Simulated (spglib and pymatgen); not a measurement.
## MnZn in Pm-3m

Space group Pm-3m (No. 221); a = b = c = 2.999 Å, α = β = γ = 90.00°

```tsv
atom	site	symmetry	x	y	z
Mn	1a	m-3m	0.0000	0.0000	0.0000
Zn	1b	m-3m	0.5000	0.5000	0.5000
```

**Question.** Decompose the zone-centre vibrations into irreducible representations and say which are IR or Raman active.

**Answer.** Point group m-3m, 2 atoms in the primitive cell, 6 modes. Γ = 2T1u. Acoustic: T1u. IR active: T1u. Raman active: none. Silent: none. (Labels as in phonopy's character tables, standard setting.)

Structure: Materials Project mp-11503, relaxed with DFT. Worked out with spglib and pymatgen to 0.01 Å.
